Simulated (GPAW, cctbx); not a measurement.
# Bonding in TlBi as X-rays see it

Question: by how much does bonding change the X-ray structure factors of TlBi, how firmly does DFT give the change, and what does a routine refinement make of it?

The structure was built from the caesium chloride structure type, with a starting volume within about 10 % of a database entry's, and then relaxed; it need not be the stable form. All numbers below are calculated.

### 1. Find the equilibrium geometry

The density hangs on the geometry, so cell and atoms are relaxed first, with the symmetry held. The cutoff is set higher than for the density because stress converges slowly with plane waves.

Settings: GPAW 26.7.0, PBE, 570 eV, 5×5×5 k-points, Fermi–Dirac width 0.1 eV, BFGS to 0.03 eV/Å.

```text
cell
1.0
     3.925899191    0.000000000    0.000000000
     0.000000000    3.925899191    0.000000000
     0.000000000    0.000000000    3.925899191
Tl Bi
1 1
Direct
0.000000000 0.000000000 0.000000000
0.500000000 0.500000000 0.500000000
```

```console
$ OMP_NUM_THREADS=1 mpirun -n 4 gpaw python run.py > gpaw.log
```

```text
BFGS:    0       -6.944482        0.363711
BFGS:    1       -6.949745        0.301491
BFGS:    2       -6.962018        0.019288
cell  3.9860 3.9860 3.9860  90.00 90.00 90.00
volume 63.329 A^3, largest force 0.000 eV/A, largest stress 0.10 GPa
```

After 2 steps the volume has changed by +4.7 % and the energy by -0.018 eV; the largest stress left is 0.10 GPa. It took 11 s on 4 cores of Arm Neoverse V1 (shared host), peak memory 0.68 GiB.

Relaxed structure: Pm-3m (no. 221), a = 3.9860 Å, b = 3.9860 Å, c = 3.9860 Å, α = 90.00°, β = 90.00°, γ = 90.00°.

```csv
atom,mult.,x,y,z
Bi1,1,1/2,1/2,1/2
Tl1,1,0,0,0
```

### 2. Density and charge transfer

X-rays see the whole electron density, so the PAW density is rebuilt with its core regions. Subtracting spherical free atoms from the same code cancels the cores and leaves the deformation density Δρ, the part due to bonding.

Settings: PBE, 450 eV, 6×6×6 k-points, Fermi–Dirac width 0.1 eV; primitive cell of 2 atoms.

```console
$ OMP_NUM_THREADS=1 mpirun -n 4 gpaw python run.py > gpaw.log
```

```text
|iter:   1|       0s |   -7.016507 | -0.53 |       |
|iter:   2|       0s |   -7.015737 | -2.58 | -1.73 |
|iter:   3|       1s |   -6.998383 | -2.36 | -1.77 |
...
|iter:   7|       2s |   -7.000961c| -6.04 | -3.86 |
|iter:   8|       2s |   -7.000963c| -6.65 | -4.34c|
|iter:   9|       2s |   -7.000963c| -7.80c| -5.06c|
```

```text
grid (40, 40, 40)  electrons 164.000  moved by bonding 0.190 e
deformation density beyond 0.5 A of the nuclei: max 0.012, min -0.026 e/A^3
atom        x       y       z   Voronoi charge  moment
Bi1    0.5000  0.5000  0.5000      0.005       0.00
Tl2    0.0000  0.0000  0.0000     -0.005       0.00
mean inner potential of superposed free atoms 19.621 V
total magnetic moment 0.000 muB
```

Deformation density in a plane through the shortest contact of the Bi atom at the origin, in 0.01 e/Å³ (clipped at ±99); x from -1.6 to 5.1 Å, y from 2.4 down to -2.4 Å:

```text
 -2   0   1   1   0  -1  -2  -3  -1   0   0   0  -1  -1   0  -1
  0   0   1   1   1   1   0   0   0   0   0   0   1   0  -1  -1
  1   1   0   0   1   1   1   0   0   0   0   0   1   1   1   0
  1   0   0  -1  -1   0   0   0   0   0   0   0   0   1   1   1
  1   0  -2   0   0  -1   0   0   0   0  -2  -2  -2  -1   0   1
  1  -1   0  -2   .   0  -1   1   1   0  -1   .  -1  -2   0   1
  1  -1   0   .   .  -1  -1   1   1  -1   0   .   .   0   0   1
  1  -1   0  -2   .   0  -1   1   1   0  -1   .  -1  -2   0   1
  0   0  -1   0   0  -1  -1   0   1   0  -2  -1  -2  -2   0   0
  0   0   0  -1  -1  -1   0   1   1   1   1   0   0   0   0   0
  0   1   1   1   0   0   1   1   0   1   1   1   0   0   0   0
  0   0   1   1   1   1   0   0  -1  -1   0   1   0   0   0   0
 -2  -2  -2   0   1   1   0  -2  -1   0  -1  -1   0   0   0  -1
```

Atoms in or within 0.15 Å of the plane: Bi (0.0, 0.0), Tl (3.5, 0.0) Å. Dots mark points within about 0.45 Å of a nucleus; large values next to them are atomic features.

Hardly any net charge crosses the Voronoi midplanes, which need not mean no transfer: free-atom tails already reach into the neighbours' cells. Along the shortest contact from the Bi atom at the map's origin, Bi–Tl at 3.45 Å, Δρ is +0.01 e/Å³ at the midpoint: little piles up between the atoms, as is usual in a metallic crystal, which this run finds. Point values carry grid noise of about 0.01 e/Å³. The run needed 9 iterations, 5.6 s.

### 3. Structure factors

The Fourier components of Δρ, added to those of the free atoms, give the static X-ray structure factors; the Mott–Bethe relation turns them into the Fourier components V of the potential that fast electrons feel.

```text
static structure factors of the conventional cell: F in electrons, V (Mott-Bethe) in volts
   h  k  l      d  |F| table  |F| free   |F| DFT   change   |V| free  |V| DFT  change %
   0  1  0  3.9860     1.544     1.522     1.524    0.002     0.549    0.547     -0.4
   0  1  1  2.8185   142.754   142.698   142.611   -0.086    12.248   12.298      0.4
   1  1  1  2.3013     1.373     1.380     1.367   -0.013     0.238    0.243      2.2
   0  2  0  1.9930   130.874   130.825   130.776   -0.049     9.537    9.551      0.1
   0  2  1  1.7826     1.433     1.458     1.474    0.015     0.125    0.121     -2.8
   1  2  1  1.6273   122.320   122.277   122.313    0.036     7.996    7.989     -0.1
   0  2  2  1.4093   115.599   115.552   115.593    0.041     6.964    6.958     -0.1
   1  2  2  1.3287     1.495     1.511     1.499   -0.012     0.062    0.064      2.4
   0  3  0  1.3287     1.495     1.511     1.501   -0.010     0.062    0.064      2.0
   0  3  1  1.2605   110.067   110.013   110.026    0.013     6.208    6.207     -0.0
   1  3  1  1.2018     1.482     1.488     1.475   -0.013     0.054    0.055      2.6
   2  2  2  1.1507   105.374   105.321   105.327    0.006     5.623    5.622     -0.0
   0  3  2  1.1055     1.453     1.450     1.438   -0.012     0.049    0.050      2.1
   1  3  2  1.0653   101.314   101.266   101.268    0.002     5.153    5.153     -0.0
```

The largest X-ray change is -0.09 e on 011, 0.1 % of |F|. For electrons V goes as (Z − F)/g², so a change of F counts against Z − F, which is small at low angle and wherever the atoms' terms cancel: |V| of 021 moves by -2.8 % (0.12 to 0.12 V) against +1.0 % in |F|. The last three rows change by 0.01 e or less, against 0.09 e at the top: the effect is concentrated at low angle. The tabulated Hartree–Fock atoms differ from the free DFT atoms by up to 0.06 e, so the choice of reference atom matters too.

### 4. Which functional?

The same geometry is run with other functionals, to see whether the bonding signal is larger than the spread between approximations. Free atoms are LDA for LDA and PBE otherwise; meta-GGAs and hybrids keep PBE cores. Any other changed setting is in the row's label.

| run | ΔF 011 (e) | ΔF 020 (e) | ΔF 022 (e) | q(Tl) (e) | moved (e) | time |
| --- | --- | --- | --- | --- | --- | --- |
| PBE | -0.086 | -0.049 | +0.041 | -0.005 | 0.190 | 5.6 s |
| LDA | -0.087 | -0.056 | +0.038 | -0.009 | 0.187 | 5.4 s |
| RPBE | -0.080 | -0.040 | +0.045 | 0.000 | 0.198 | 5.7 s |
| r2SCAN | -0.063 | -0.053 | +0.053 | +0.024 | 0.189 | 11 s |
| PBE 300 eV | -0.095 | -0.058 | +0.042 | -0.005 | 0.209 | 4.6 s |
| PBE 650 eV | -0.086 | -0.048 | +0.042 | -0.005 | 0.194 | 7.5 s |
| PBE 2×2×2 | -0.124 | -0.062 | +0.059 | -0.123 | 0.290 | 4.6 s |
| PBE 1×1×1 (unsound) | +0.067 | -0.399 | +0.037 | -0.046 | 0.493 | 4.2 s |

At the base's settings ΔF(011) spans -0.087 to -0.063 e, a spread of 28 % of the PBE value; over the three listed reflections the spread is at most 37 %, so the sign holds and the size hangs on the functional. The run marked unsound (k-mesh far too coarse) misses ΔF(011) by 0.153 e. Times are from shared hosts.

### 5. Refining ordinary atoms against data with bonding

Routine crystallography fits spherical atoms. To see the bias, intensities are simulated from tabulated atoms plus the DFT change ΔF, so that bonding alone can misfit (4138 reflections of the full sphere, merged to the counts below, to 0.4 Å, 0.5 % proportional noise plus counting noise, assumed isotropic U as listed, Δρ smeared by the mean U) and refined with cctbx over different ranges.

| range | data | R1 | GooF | U Bi1 (true 0.0046) | U Tl1 (true 0.0047) | largest shift (Å) | Δρ max, min (e/Å³) |
| --- | --- | --- | --- | --- | --- | --- | --- |
| all data | 140 | 0.0021 | 0.94 | 0.0046 | 0.0047 | 0.0000 | 0.27, -0.33 |
| low resolution, d > 0.84 | 23 | 0.0012 | 0.78 | 0.0047 | 0.0048 | 0.0000 | 0.09, -0.05 |
| high order, d < 0.75 | 110 | 0.0025 | 0.96 | 0.0046 | 0.0047 | 0.0000 | 0.29, -0.30 |
| occupancies free, d > 0.7 | 34 | 0.0013 | 0.77 | 0.0046 | 0.0047 | 0.0000 | 0.09, -0.06 |

With all data GooF is 0.94, so at this noise the bonding hardly shows; the top residual peak, near noise level, lies 0.45 Å from Bi and 3.21 Å from Tl. No U is off by more than 3 s.u. at low resolution. Symmetry fixes every coordinate, so the shifts are zero by construction. With Bi1 held at 1 and the scale free, the other occupancies refine to Tl1 1.000(0.001), within three s.u. of full.

### 6. Answer

Bonding moves 0.19 e in the primitive cell of TlBi and changes the structure factors of the conventional cell in the table above by at most 0.09 e (011, 0.1 %). The shortest bond, Bi–Tl, has Δρ = +0.01 e/Å³ at its midpoint, with no localised bond charge. At the base's settings ΔF(011) spans -0.087 to -0.063 e, a spread of 28 % of the PBE value; over the three listed reflections the spread is at most 37 %, so the sign holds and the size hangs on the functional. With all data GooF is 0.94, so at this noise the bonding hardly shows. Limits: static density, frozen cores, no spin–orbit coupling.

[Outputs are excerpts: Python notices, other lines and further rows are left out; steps that failed or that the build refused (PBEsol, TPSS) are not shown.]

[Logs are printed without paths, hosts, clocks, repeated set-up lines and the standing remarks that a program may print on its own settings, such as how far it seeks lower states.]
